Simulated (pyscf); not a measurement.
HO–SiH₂–O–SiH₃ + H atom (H•) -> •O–SiH₂–O–SiH₃ + hydrogen (H₂), a hydrogen abstraction (doublet surface; H–O broken, H–H formed). Structures and frequencies: ωB97X-D3(BJ)/def2-SVP in PySCF. Energies in kJ/mol from the separated reactants.

Small-basis levels: PySCF, no dispersion term, spherical d functions. AM1 to PM7: differences of heats of formation from MOPAC, which are fitted to 298 K values and so differ in kind from electronic energies by zero-point and thermal terms. GFN2-xTB: tblite. Open shells are spin-unrestricted. 

```
level                      barrier  reaction energy
----------------------  ----------  ---------------
HF/STO-3G                    -48.7           -120.9
HF/6-31G*                    100.7            +13.5
MP2/6-31G*                   141.7            +92.9
BP86/6-31G*                   31.7            +23.1
B3LYP/STO-3G                -104.5           -115.5
B3LYP/3-21G             (withheld)             +3.9
B3LYP/LANL2DZ                 34.4            +17.7
B3LYP/6-31G*                  46.1            +23.5
B3LYP/6-311+G**               59.3            +42.0
GFN2-xTB                     103.4           +134.6
AM1                           79.9            +25.4
PM7                          -66.9           -104.1
ωB97M-D3(BJ)/def2-TZVP  (withheld)            +62.0
```

Question: Complete the blanks.

Answer: 
- B3LYP/3-21G, barrier: 13.0
- ωB97M-D3(BJ)/def2-TZVP, barrier: 81.1

Against the last row the barrier runs from -185.5 (B3LYP/STO-3G) to +60.6 kJ/mol (MP2/6-31G*). At HF/STO-3G, B3LYP/STO-3G, GFN2-xTB, PM7 this geometry lies under one side, so the entry may be no barrier of that level: it is a single point on another level's saddle. ωB97M-D3(BJ)/def2-TZVP has limits of its own. •O–SiH₂–O–SiH₃ lies 103.6 kJ/mol over its isomer HO–SiH₂–O–SiH₂• (electronic energy, ωB97M-D3(BJ)/def2-TZVP). One saddle was located; it need not be the lowest between these sides. The angle at the transferred H is 159°.
